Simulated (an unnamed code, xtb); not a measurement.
One start, two levels: [GeH3(tBu)]+, start shape: square planar, trans C/H, H/H.

```xyz
17

Ge    -1.7747     0.3214     0.4871
C      0.1290    -0.0240    -0.0380
C      1.0468     0.8746     0.7844
C      0.3084     0.2799    -1.5214
C      0.4698    -1.4853     0.2343
H     -1.6957    -0.7796     1.4978
H     -3.2006     0.5801     0.8804
H     -1.8538     1.4241    -0.5250
H      2.0911     0.7091     0.5111
H      0.8123     1.9244     0.6126
H      0.9358     0.6650     1.8477
H      0.0736     1.3234    -1.7303
H     -0.3488    -0.3472    -2.1253
H      1.3372     0.0932    -1.8300
H     -0.1626    -2.1477    -0.3586
H      0.3209    -1.7219     1.2903
H      1.5114    -1.6894    -0.0172
```
Charge +1, spin multiplicity 2.

With GFN2-xTB in xtb the first stationary point (minimum) lies 170.8 kJ/mol below the start; the intended bonds are there, in a shape that is four-coordinate with largest angles of 115° and 115°; point group C3v.

Question: What does PBE0/def2-TZVP, unrestricted (unnamed code) give from the same start?

Answer: The same connectivity: the first stationary point (minimum) lies 272.6 kJ/mol below the start; the intended bonds are there, in a shape that is four-coordinate with largest angles of 117° and 117°; point group C3v.
Distances (Å): Ge1–C2 2.301, Ge1–H6 1.524, Ge1–H7 1.524, Ge1–H8 1.524, C2–C3 1.493, C2–C4 1.493, C2–C5 1.493, C3–H9 1.103, C3–H10 1.091, C3–H11 1.091, C4–H12 1.091, C4–H13 1.091, C4–H14 1.103, C5–H15 1.091 (the first ones only); angles (°): C2–Ge1–H6 100.1, C2–Ge1–H7 100.1, C2–Ge1–H8 100.1, H6–Ge1–H7 117.0, H6–Ge1–H8 117.0, H7–Ge1–H8 117.0, Ge1–C2–C3 99.9, Ge1–C2–C4 99.9, Ge1–C2–C5 99.9, C3–C2–C4 117.1, C3–C2–C5 117.1, C4–C2–C5 117.1, C2–C3–H9 106.6, C2–C3–H10 113.4 (the first ones only). GFN2-xTB: This xTB method has no spin polarisation; the multiplicity only sets the occupations.
PBE0: <S²> = 0.75. Bonds are judged by distance (1.2 times the sum of covalent radii, 1.32 for bridging hydrogen, 1.5 where pieces are held stiffly; atoms across a flat four-ring of two O, N, S or halogen bridges, and doubly bridged s-block atoms, are not joined).
